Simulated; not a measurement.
# SnGe2 (model cell, started as cuprite): a soft mode frozen in, part 2 of 2

Aim: this structure of SnGe2 (model cell, started as cuprite) is to be tested for unstable modes, and one is followed downhill.

DFT PBEsol, scalar-relativistic, plane waves, PAW.

So far, highest frequency on the path or at a solved wavevector (cm⁻¹): step 2 (phonons on a q mesh) 259. Also lowest frequency on the path (cm⁻¹): step 2 -125.

The structure was built from a prototype and need not be the compound's stable phase.

**5. Energy along the mode, all amplitudes (two of the runs are shown above)**

An imaginary frequency means negative curvature, so the energy should fall and then rise again as anharmonic terms take over.

Numbers from this step:

| Quantity | Value |
| --- | --- |
| depth at the lowest point sampled | 306.7 meV/atom |
| largest atomic shift at that point | 0.6 Å |

Table of energy from the parent by largest atomic shift:

```csv
largest atomic shift (Å),energy from the parent (meV/atom)
0.000,0
0.040,-1.61
0.080,-6.49
0.140,-20.1
0.220,-49.8
0.320,-103
0.450,-192
0.600,-307
```

Displacement at unit largest shift by atom:

```csv
atom,x (Å),y (Å),z (Å),size
Sn1,0.201,0.000,0.201,0.284
Sn2,-0.201,0.000,-0.201,0.284
Sn3,-0.201,0.000,-0.201,0.284
Sn4,0.201,0.000,0.201,0.284
Ge5,0.141,-0.566,0.141,0.600
Ge6,-0.141,0.566,-0.141,0.600
Ge7,0.707,0.000,0.707,1.000
Ge8,-0.707,0.000,-0.707,1.000
Ge9,0.141,0.566,0.141,0.600
Ge10,-0.141,-0.566,-0.141,0.600
Ge11,0.707,0.000,0.707,1.000
Ge12,-0.707,0.000,-0.707,1.000
```

The lowest of the steps tried is the last one, at 0.6 Å, 307 meV/atom below the parent; the bottom of the well need not coincide with a step.

**6. Relaxing from the distorted cell**

Starting from the lowest point found, all atoms and the cell are let go, so that strain and other modes of the same symmetry can join in.

File input.yaml:

```yaml
crystal:
  lattice:
    - [5.9457589544, 5.9457589544, 0.0]
    - [5.9457589544, 0.0, 5.9457589544]
    - [5.9457589544, 0.0, -5.9457589544]
  atoms:
    - { symbol: Sn, position: [0.0, 0.5202865559, 0.5] }
    - { symbol: Sn, position: [0.0, -0.0202865559, 1.0] }
    - { symbol: Sn, position: [0.5, 0.2297134441, 0.75] }
    - { symbol: Sn, position: [0.5, 0.7702865559, 0.25] }
    - { symbol: Ge, position: [0.1929128089, 0.167812151, 0.9035435955] }
    - { symbol: Ge, position: [0.3070871911, 0.582187849, 0.3464564045] }
    - { symbol: Ge, position: [0.75, 0.1963557465, 0.875] }
    - { symbol: Ge, position: [0.75, 0.5536442535, 0.375] }
    - { symbol: Ge, position: [0.3070871911, 0.6107249599, 0.8464564045] }
    - { symbol: Ge, position: [0.1929128089, 0.1392750401, 0.4035435955] }
    - { symbol: Ge, position: [0.75, 0.1963557465, 0.375] }
    - { symbol: Ge, position: [0.75, 0.5536442535, 0.875] }
kpoints:
  mp_grid: { grid: [6, 6, 6] }
hamiltonian:
  xc: pbesol
scf:
  occupations: { method: methfessel_paxton, width: 0.2 }
output:
  forces: true
  stress: true
  eigenvalues: true
relax:
  adjacent_minimum: "off"
  f_tol: 0.002
  max_steps: 120
  cell: { stress_tol: 0.03 }
```

Launch:

```console
dft run input.yaml --threads 8 --pin off --max-ram 14336MiB --backend cpu --events-out ev --progress --plain --runs-dir out
```

Numbers of over 12 decimals in the logs are rounded to 6 here.

Log:

```text
[...]
Crystal: 12 atoms, lattice volume = 420.390 Å³
Basis set: ecut = 420 eV, 8099 PW (Γ), exchange–correlation on 120×120×120 points (8 copies of the dense FFT grid, shifted against one another)
Bands: 101, of which v1, the nominal top of the filled ones, is band 84 counted from 1 (83 counted from 0)
Symmetry: 8 space group operations
[...]
k-points: 46 of 216
[...]
SCF iter   1: F=—  HF=-57816.782241 eV  |F-HF|=—  |Δ(HF+E_count)|=         —  Δρ=2.33e-3  dr2=4.35e-2  ethr=1.77e-3  ⟨swp⟩=6.1  Hψ=16871  notcnv=0
[...]
SCF iter   8: F=-57816.762291 eV  HF=-57816.762291 eV  |F-HF|=2.40e-10  |Δ(HF+E_count)|=   8.91e-9  S|Δr|=    0.00e0  Δρ=1.02e-6  dr2=7.12e-9  ethr=5.95e-11  ⟨swp⟩=10.1  Hψ=19229  notcnv=0
SCF 1 converged in 8 iterations: F = -57816.762291 eV  dr2 = 7.12e-9
[...]
relax step   1: F+E_penalty+E_count = -57816.76229135 eV  Δ(F+E_penalty+E_count) = +0.000e0 eV  max|allowed force component| = 1.088e0 eV/Å  Δτ_max = 0.0000 Å  P = -2.813 GPa  Ω = 420.390 Å³  (8 SCF iters, dr2 threshold 1.00e-7 eV, accepted)
Crystal: 12 atoms, lattice volume = 396.430 Å³
Basis set: ecut = 420 eV, 7767 PW (Γ), exchange–correlation on 120×120×120 points (8 copies of the dense FFT grid, shifted against one another)
[...]
SCF iter   6: F=-57819.164828 eV  HF=-57819.164829 eV  |F-HF|=4.62e-7  |Δ(HF+E_count)|=   3.18e-6  S|Δr|=    0.00e0  Δρ=1.18e-5  dr2=1.00e-6  ethr=7.14e-10  ⟨swp⟩=6.5  Hψ=21297  notcnv=0
SCF 2 converged in 6 iterations: F = -57819.164828 eV  dr2 = 1.00e-6
[...]
relax step   2: F+E_penalty+E_count = -57819.16482812 eV  Δ(F+E_penalty+E_count) = -2.403e0 eV  max|allowed force component| = 1.054e0 eV/Å  Δτ_max = 0.1950 Å  P = -2.339 GPa  Ω = 396.430 Å³  energy of the carried Pulay correction = +3.084e-3 eV  (6 SCF iters, dr2 threshold 1.20e-6 eV, accepted)
Crystal: 12 atoms, lattice volume = 378.222 Å³
Basis set: ecut = 420 eV, 7439 PW (Γ), exchange–correlation on 120×120×120 points (8 copies of the dense FFT grid, shifted against one another)
[...]
SCF iter   6: F=-57820.516072 eV  HF=-57820.516072 eV  |F-HF|=9.53e-8  |Δ(HF+E_count)|=   8.32e-6  S|Δr|=    0.00e0  Δρ=1.08e-5  dr2=7.25e-7  ethr=7.14e-10  ⟨swp⟩=6.2  Hψ=25148  notcnv=0
SCF 3 converged in 6 iterations: F = -57820.516072 eV  dr2 = 7.25e-7
[...]
relax step   3: F+E_penalty+E_count = -57820.51607162 eV  Δ(F+E_penalty+E_count) = -1.351e0 eV  max|allowed force component| = 1.019e0 eV/Å  Δτ_max = 0.1915 Å  P = -1.366 GPa  Ω = 378.222 Å³  energy of the carried Pulay correction = +5.552e-3 eV  (6 SCF iters, dr2 threshold 1.20e-6 eV, accepted)
[... from here on, the SCF cycles and remarks between the steps are left out ...]
relax step   4: F+E_penalty+E_count = -57821.61595980 eV  Δ(F+E_penalty+E_count) = -1.100e0 eV  max|allowed force component| = 9.171e-1 eV/Å  Δτ_max = 0.1952 Å  P = -1.128 GPa  Ω = 364.771 Å³  energy of the carried Pulay correction = +7.449e-3 eV  (6 SCF iters, dr2 threshold 1.20e-6 eV, accepted)
relax step   5: F+E_penalty+E_count = -57822.35706598 eV  Δ(F+E_penalty+E_count) = -7.411e-1 eV  max|allowed force component| = 5.479e-1 eV/Å  Δτ_max = 0.1998 Å  P = -0.301 GPa  Ω = 354.416 Å³  energy of the carried Pulay correction = +8.954e-3 eV  (6 SCF iters, dr2 threshold 1.20e-6 eV, accepted)
relax step   6: F+E_penalty+E_count = -57822.86874286 eV  Δ(F+E_penalty+E_count) = -5.117e-1 eV  max|allowed force component| = 3.007e-1 eV/Å  Δτ_max = 0.1766 Å  P = -0.438 GPa  Ω = 343.835 Å³  energy of the carried Pulay correction = +1.054e-2 eV  (6 SCF iters, dr2 threshold 1.20e-6 eV, accepted)
relax step   7: F+E_penalty+E_count = -57823.21132713 eV  Δ(F+E_penalty+E_count) = -3.426e-1 eV  max|allowed force component| = 2.513e-1 eV/Å  Δτ_max = 0.1672 Å  P = +0.137 GPa  Ω = 329.337 Å³  energy of the carried Pulay correction = +1.277e-2 eV  (6 SCF iters, dr2 threshold 1.20e-6 eV, accepted)
relax step   8: F+E_penalty+E_count = -57823.46820407 eV  Δ(F+E_penalty+E_count) = -2.569e-1 eV  max|allowed force component| = 1.309e-1 eV/Å  Δτ_max = 0.1642 Å  P = -0.323 GPa  Ω = 317.568 Å³  energy of the carried Pulay correction = +1.466e-2 eV  (6 SCF iters, dr2 threshold 1.20e-6 eV, accepted)
relax step   9: F+E_penalty+E_count = -57823.66812866 eV  Δ(F+E_penalty+E_count) = -1.999e-1 eV  max|allowed force component| = 2.076e-1 eV/Å  Δτ_max = 0.1772 Å  P = +0.367 GPa  Ω = 301.330 Å³  energy of the carried Pulay correction = +1.735e-2 eV  (6 SCF iters, dr2 threshold 1.07e-6 eV, accepted)
relax step  10: F+E_penalty+E_count = -57823.84579407 eV  Δ(F+E_penalty+E_count) = -1.777e-1 eV  max|allowed force component| = 2.811e-1 eV/Å  Δτ_max = 0.1965 Å  P = -0.413 GPa  Ω = 294.451 Å³  energy of the carried Pulay correction = +1.853e-2 eV  (6 SCF iters, dr2 threshold 1.20e-6 eV, accepted)
relax step  11: F+E_penalty+E_count = -57824.07525608 eV  Δ(F+E_penalty+E_count) = -2.295e-1 eV  max|allowed force component| = 3.666e-1 eV/Å  Δτ_max = 0.1962 Å  P = +1.377 GPa  Ω = 280.836 Å³  energy of the carried Pulay correction = +2.094e-2 eV  (6 SCF iters, dr2 threshold 1.20e-6 eV, accepted)
relax step  12: F+E_penalty+E_count = -57823.87504262 eV  Δ(F+E_penalty+E_count) = +2.002e-1 eV  max|allowed force component| = 5.117e-1 eV/Å  Δτ_max = 0.1992 Å  P = +2.819 GPa  Ω = 273.221 Å³  energy of the carried Pulay correction = +2.232e-2 eV  (6 SCF iters, dr2 threshold 1.20e-6 eV, rejected (line search))
relax step  13: F+E_penalty+E_count = -57824.25812440 eV  Δ(F+E_penalty+E_count) = -1.829e-1 eV  max|allowed force component| = 1.331e-1 eV/Å  Δτ_max = 0.0838 Å  P = -0.552 GPa  Ω = 285.916 Å³  energy of the carried Pulay correction = +2.003e-2 eV  (10 SCF iters, accepted)
relax step  14: F+E_penalty+E_count = -57824.34580190 eV  Δ(F+E_penalty+E_count) = -8.768e-2 eV  max|allowed force component| = 1.038e-1 eV/Å  Δτ_max = 0.0981 Å  P = -0.656 GPa  Ω = 283.836 Å³  energy of the carried Pulay correction = +2.040e-2 eV  (6 SCF iters, dr2 threshold 1.20e-6 eV, accepted)
relax step  15: F+E_penalty+E_count = -57824.41583782 eV  Δ(F+E_penalty+E_count) = -7.004e-2 eV  max|allowed force component| = 8.146e-2 eV/Å  Δτ_max = 0.1500 Å  P = +0.158 GPa  Ω = 280.672 Å³  energy of the carried Pulay correction = +2.097e-2 eV  (6 SCF iters, dr2 threshold 1.20e-6 eV, accepted)
relax step  16: F+E_penalty+E_count = -57824.44081297 eV  Δ(F+E_penalty+E_count) = -2.498e-2 eV  max|allowed force component| = 7.695e-2 eV/Å  Δτ_max = 0.1258 Å  P = +0.193 GPa  Ω = 281.392 Å³  energy of the carried Pulay correction = +2.084e-2 eV  (6 SCF iters, dr2 threshold 4.15e-7 eV, accepted)
relax step  17: F+E_penalty+E_count = -57824.44853609 eV  Δ(F+E_penalty+E_count) = -7.723e-3 eV  max|allowed force component| = 3.432e-2 eV/Å  Δτ_max = 0.1267 Å  P = -0.340 GPa  Ω = 284.307 Å³  energy of the carried Pulay correction = +2.032e-2 eV  (6 SCF iters, dr2 threshold 3.70e-7 eV, accepted)
relax step  18: F+E_penalty+E_count = -57824.45212561 eV  Δ(F+E_penalty+E_count) = -3.590e-3 eV  max|allowed force component| = 3.010e-2 eV/Å  Δτ_max = 0.0389 Å  P = +0.074 GPa  Ω = 282.424 Å³  energy of the carried Pulay correction = +2.065e-2 eV  (5 SCF iters, dr2 threshold 5.42e-7 eV, accepted)
relax step  19: F+E_penalty+E_count = -57824.45394594 eV  Δ(F+E_penalty+E_count) = -1.820e-3 eV  max|allowed force component| = 1.018e-2 eV/Å  Δτ_max = 0.0482 Å  P = -0.056 GPa  Ω = 282.835 Å³  energy of the carried Pulay correction = +2.058e-2 eV  (6 SCF iters, dr2 threshold 2.32e-7 eV, accepted)
relax step  20: F+E_penalty+E_count = -57824.45461314 eV  Δ(F+E_penalty+E_count) = -6.672e-4 eV  max|allowed force component| = 3.446e-3 eV/Å  Δτ_max = 0.0123 Å  P = -0.008 GPa  Ω = 282.657 Å³  energy of the carried Pulay correction = +2.061e-2 eV  (5 SCF iters, dr2 threshold 4.33e-8 eV, accepted)
relax step  21: F+E_penalty+E_count = -57824.45463634 eV  Δ(F+E_penalty+E_count) = -2.320e-5 eV  max|allowed force component| = 3.676e-4 eV/Å  Δτ_max = 0.0016 Å  P = +0.002 GPa  Ω = 282.621 Å³  energy of the carried Pulay correction = +2.062e-2 eV  (5 SCF iters, dr2 threshold 7.42e-10 eV, accepted)
Basis set: ecut = 420 eV, 5509 PW (Γ), exchange–correlation on 108×80×108 points (8 copies of the dense FFT grid, shifted against one another)
[...]
SCF iter   7: F=-57824.445370 eV  HF=-57824.445370 eV  |F-HF|=4.37e-11  |Δ(HF+E_count)|=  5.82e-11  S|Δr|=    0.00e0  Δρ=7.24e-8  dr2=2.19e-11  ethr=1.00e-12  ⟨swp⟩=5.4  Hψ=15966  notcnv=0
SCF 22 converged in 7 iterations: F = -57824.445370 eV  dr2 = 2.19e-11
relax step  22: F+E_penalty+E_count = -57824.44537012 eV  Δ(F+E_penalty+E_count) = +9.266e-3 eV  max|allowed force component| = 4.115e-4 eV/Å  Δτ_max = 0.0000 Å  P = -0.009 GPa  Ω = 282.621 Å³  stress off target by 2.27e-2 GPa  SCF on the basis re-selected at this cell (its energy is not comparable with the rows above)  (7 SCF iters)
basis re-selected at this cell: Δ(F+E_penalty+E_count) = +9.266e-3 eV, ΔP = -0.011 GPa vs the last step (what re-selecting the basis moved, of the pressure what is left beyond the Pulay correction that the steps carried, after the strain that the cell walked since its last selection, with what the two solves' SCF thresholds leave and, on support functions, any second-order correction that the steps lacked; it is no measure of the basis error at this ecutwfc). The dense FFT grid was sized anew with the basis: this SCF ran on 54×40×54 points, the steps before it on 60×60×60, so part of this shift can come from that change (see relax.cell in the input reference). [rest of the remark cut]
SCF converged after 7 iterations
[...]
Free energy (F): -57824.445370 eV
[...]
Internal energy: -57824.453256 eV  (E = F + TS)
E sigma→0 (E₀):  -57824.447342 eV
Entropy (-TS):   0.007886 eV (0.657 meV/atom)
Fermi energy:    9.402411 eV
[...]
--- Forces (eV/Å), atoms counted from 1 ---
  atom   1  Sn    -0.00002207    -0.00005009    -0.00002207
  atom   2  Sn     0.00002207    -0.00005009     0.00002207
  atom   3  Sn     0.00002207     0.00005009     0.00002207
  atom   4  Sn    -0.00002207     0.00005009    -0.00002207
  atom   5  Ge     0.00022124    -0.00009691     0.00022124
  atom   6  Ge    -0.00022124     0.00009691    -0.00022124
  atom   7  Ge    -0.00041150    -0.00000000    -0.00041150
  atom   8  Ge     0.00041150     0.00000000     0.00041150
  atom   9  Ge     0.00022124     0.00009691     0.00022124
  atom  10  Ge    -0.00022124    -0.00009691    -0.00022124
  atom  11  Ge    -0.00041150     0.00000000    -0.00041150
  atom  12  Ge     0.00041150    -0.00000000     0.00041150
  max |Σ_I F_I| component: 2.26e-17 eV/Å
--- Stress (GPa, compression-positive) ---
       -0.016695      -0.000000      -0.005966
       -0.000000       0.006205      -0.000000
       -0.005966      -0.000000      -0.016695
  P = ⅓ Tr σ = -0.0091 GPa (-0.091 kbar)
--- Band table (eV; the first three rows and the last of 46) ---
  k-point 0: bands = [... 80 lower, 8.5725, 8.6163, 8.9656, 9.1966, 9.4256, 9.7143, 10.0097, 11.0138, ... 13 higher]
  k-point 1: bands = [... 80 lower, 8.6430, 8.7322, 8.8229, 9.4422, 9.6437, 9.8021, 10.0881, 10.2348, ... 13 higher]
  k-point 2: bands = [... 80 lower, 8.2079, 8.2926, 8.7442, 9.0320, 9.5795, 10.1345, 10.4828, 10.6400, ... 13 higher]
  k-point 45: bands = [... 80 lower, 7.2499, 7.4808, 7.9518, 8.0380, 9.1936, 9.7668, 10.6410, 11.7768, ... 13 higher]
--- Relaxed structure (21 steps of the walk, 20 accepted, 1 SCFs on fresh bases) ---
  F+E_penalty+E_count = -57824.44537012 eV   max|allowed force component| = 4.115e-4 eV/Å   (the final SCF, on the basis selected at the relaxed cell)
  cell:  # Å, volume = 282.6213 Å³
    - [4.812180, 6.231027, -0.691758]
    - [4.120422, 0, 4.120422]
    - [5.503938, 0, -5.503938]
  atoms:
    - { symbol: Sn, position: [0.063450, 0.573890, 0.468275] }
    - { symbol: Sn, position: [0.063450, -0.137340, 0.968275] }
    - { symbol: Sn, position: [0.436550, 0.176110, 0.781725] }
    - { symbol: Sn, position: [0.436550, 0.887340, 0.281725] }
    - { symbol: Ge, position: [-0.00828586, 0.396805, 1.004143] }
    - { symbol: Ge, position: [0.508286, 0.353195, 0.245857] }
    - { symbol: Ge, position: [0.750000, 0.104369, 0.875000] }
    - { symbol: Ge, position: [0.750000, 0.645631, 0.375000] }
    - { symbol: Ge, position: [0.508286, 0.638519, 0.745857] }
    - { symbol: Ge, position: [-0.00828586, 0.111481, 0.504143] }
    - { symbol: Ge, position: [0.750000, 0.104369, 0.375000] }
    - { symbol: Ge, position: [0.750000, 0.645631, 0.875000] }
```

Elapsed: 12 min, on 8 threads of Arm Neoverse N1, shared host; peak memory 3 GiB.

Relaxation path:

```csv
step,energy less that of the first step (eV),largest force component (eV/Å),pressure (GPa),volume (Å³)
1,0.0000,1.0879,-2.81,420.39
2,-2.4025,1.0538,-2.34,396.43
3,-3.7538,1.0192,-1.37,378.22
4,-4.8537,0.9171,-1.13,364.77
5,-5.5948,0.5479,-0.30,354.42
6,-6.1065,0.3007,-0.44,343.84
7,-6.4490,0.2513,0.14,329.34
8,-6.7059,0.1309,-0.32,317.57
9,-6.9058,0.2076,0.37,301.33
10,-7.0835,0.2811,-0.41,294.45
11,-7.3130,0.3666,1.38,280.84
12,-7.1128,0.5117,2.82,273.22
13,-7.4958,0.1331,-0.55,285.92
14,-7.5835,0.1038,-0.66,283.84
15,-7.6535,0.0815,0.16,280.67
16,-7.6785,0.0770,0.19,281.39
17,-7.6862,0.0343,-0.34,284.31
18,-7.6898,0.0301,0.07,282.42
19,-7.6917,0.0102,-0.06,282.83
20,-7.6923,0.0034,-0.01,282.66
21,-7.6923,0.0004,0.00,282.62
22*,-7.6831,0.0004,-0.01,282.62
```

Relaxation steps marked * repeat the geometry before them on a plane-wave basis chosen anew for their cell, so energy and pressure can jump there. Relaxation step 12 was tried and not accepted.

The run keeps the 8 symmetry operations that it works with, so distortions that break them were not tested.

```csv
cell as run,before,after,change
a (Å),8.409,7.903,-6.0 %
b (Å),8.409,5.827,-30.7 %
c (Å),8.409,7.784,-7.4 %
β (°),60.00,60.50,+0.8 %
γ (°),60.00,68.37,+13.9 %
volume (Å³/atom),35.03,23.55,-32.8 %
```

The atoms that moved most (Å, as changes of fractional coordinates times the final cell):

```csv
atom,dx,dy,dz,length
Ge5,0.529,-1.254,0.529,1.460
Ge6,-0.529,1.254,-0.529,1.460
Ge10,-0.529,-1.254,-0.529,1.460
Ge9,0.529,1.254,0.529,1.460
Sn3,-0.352,-0.395,-0.352,0.635
Sn1,0.352,0.395,0.352,0.635
Sn2,-0.352,0.395,-0.352,0.635
Sn4,0.352,-0.395,0.352,0.635
```

Final coordinates:

```xyz
12
Lattice="4.8122 6.2310 -0.6918 4.1204 0.0000 4.1204 5.5039 0.0000 -5.5039" Properties=species:S:1:pos:R:3 pbc="T T T"
Sn    5.2474    0.3954   -0.2566
Sn    5.0688    0.3954   -5.9391
Sn    7.1290    2.7202   -3.8789
Sn    7.3076    2.7202    1.8036
Ge    7.1219   -0.0516   -3.8860
Ge    5.2545    3.1671   -0.2495
Ge    8.8551    4.6733   -4.9047
Ge    8.3334    4.6733    0.0775
Ge    9.1821    3.1671   -1.8258
Ge    3.1942   -0.0516   -2.3097
Ge    6.1032    4.6733   -2.1528
Ge   11.0854    4.6733   -2.6745
```

Numbers from this step:

```
pressure        : -0.009061 GPa
volume per atom : 23.55 Å³
```

The distorted start has space group Ibam; the relaxation ends in Ibam.

**7. Results**

```json
{
  "unstable mode of the parent": "q = (-0.5, -0.5, -0.5), 125i cm⁻¹",
  "depth at the lowest point sampled": "307 meV/atom",
  "largest atomic shift at that point": "0.6 Å",
  "space group reached (within 0.01 Å)": "Ibam",
  "energy gained over the parent (first relaxation, on the mesh of the frozen mode)": "947 meV/atom",
  "volume per atom, phase reached": "23.6 Å³"
}
```

What this shows: From this start the structure relaxes into Ibam, 947 meV/atom below the parent. At the parent's cell the well is 306.7 meV/atom deep on the steps tried, with its lowest point at a shift of 0.6 Å. That is the last step tried, so the steps alone don't bracket the bottom of the well. Relaxing atoms and cell changes the gain by +640.40 meV/atom against the lowest step (energies at zero smearing). Most of the total comes from this relaxation. The frozen pattern makes up only 21 % of the final shifts of the atoms, so other modes or strain give most of the change. The modes of the phase reached were not computed on this path. Of the 4 patterns followed to their end from this parent, this one reaches the lowest energy. Each path keeps the symmetry of its pattern, so a lower phase may lie along a pattern not tried. With no gap, or one that is small against the smearing, the frequencies hang on the k mesh and the smearing, most of all near Kohn anomalies. The volume moved by more than a tenth on the k mesh of the start, so the energy gain is rough. Spin-orbit coupling is left out, which can matter for the heavy elements here. The starting cell was built on a prototype and not taken from a measurement, so the phase need not exist.

[Logs are printed without paths, hosts, clocks, repeated set-up lines and the standing remarks that a program may print on its own settings, such as how far it seeks lower states.]

[Hosts, paths, dates, database ids (printed as entryN), source tags and the programs' standing remarks are cut or masked in the printed files.]
